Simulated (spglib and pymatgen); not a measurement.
Simulated powder pattern, Cu Kα, λ = 1.54184 Å (kinematic, ideal powder, no thermal factors, no anomalous dispersion; the 14 strongest lines at most, above 1 %, up to 2θ = 90°):

| 2θ (°) | I/Imax (%) |
|---|---|
| 25.02 | 36 |
| 30.22 | 24 |
| 36.28 | 100 |
| 40.18 | 25 |
| 40.48 | 19 |
| 50.63 | 18 |
| 51.34 | 15 |
| 53.13 | 10 |
| 57.70 | 12 |
| 58.35 | 14 |
| 70.89 | 14 |
| 76.45 | 11 |
| 77.01 | 8.8 |
| 83.29 | 9.7 |

Q: Which structure gives this pattern?
A. ErNiC2, Amm2 (No. 38), a = 3.5233 Å, b = 4.4703 Å, c = 5.9502 Å, α = β = γ = 90.00°
B. LuNiC2, Amm2 (No. 38), a = 3.4477 Å, b = 4.4567 Å, c = 5.9140 Å, α = β = γ = 90.00°
C. Lu2AlNi2, Immm (No. 71), a = 4.1034 Å, b = 5.2730 Å, c = 8.0399 Å, α = β = γ = 90.00°
D. Lu2InNi2, Cmmm (No. 65), a = 3.8289 Å, b = 13.9890 Å, c = 3.5332 Å, α = β = γ = 90.00°

A: B, LuNiC2, Amm2 (No. 38), a = 3.4477 Å, b = 4.4567 Å, c = 5.9140 Å, α = β = γ = 90.00°

Other candidates: Lu2AlNi2, DFT-relaxed, Materials Project mp-1070507; ErNiC2, DFT-relaxed, Materials Project mp-11723; Lu2InNi2, DFT-relaxed, Materials Project mp-1068243.

Structure: Materials Project mp-1001603, relaxed with DFT. Worked out with spglib and pymatgen to 0.01 Å.
